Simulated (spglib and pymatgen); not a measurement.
```yaml
crystal:
  lattice:
    - [3.78094, 0.00000, 0.00000]
    - [0.00000, 3.78094, 0.00000]
    - [0.00000, 0.00000, 3.78094]
  atoms:
    - { symbol: Sc, position: [0.00000, 0.00000, 0.00000] }
    - { symbol: Co, position: [0.00000, 0.50000, 0.50000] }
    - { symbol: Co, position: [0.50000, 0.00000, 0.50000] }
    - { symbol: Co, position: [0.50000, 0.50000, 0.00000] }
    - { symbol: C, position: [0.50000, 0.50000, 0.50000] }
```

**Question.** Give the reciprocal lattice vectors (with 2π) and the volume of the Brillouin zone.

**Answer.** rows in 1/Å:
```
1.6618  0.0000  0.0000
0.0000  1.6618  0.0000
0.0000  0.0000  1.6618
```

Zone volume 4.589 Å⁻³.

**Question.** Reduce the Γ-centred 12×12×12 Monkhorst–Pack mesh by symmetry and time reversal: how many points are left?

**Answer.** 84 of 1728.

**Question.** Give a standard band path and its points in this reciprocal basis.

**Answer.** One answer among several that fit: the path of Hinuma et al. (seekpath, lattice type cP2): Γ–X, X–M, M–Γ, Γ–R, R–X, R–M.

```
point      k1      k2      k3
-----  ------  ------  ------
Γ      0.0000  0.0000  0.0000
X      0.0000  0.5000  0.0000
M      0.5000  0.5000  0.0000
R      0.5000  0.5000  0.5000
```

The structure is the DFT-relaxed one (GGA, GGA+U or r2SCAN) of Materials Project entry mp-10270. Worked out with spglib and pymatgen to 0.01 Å.
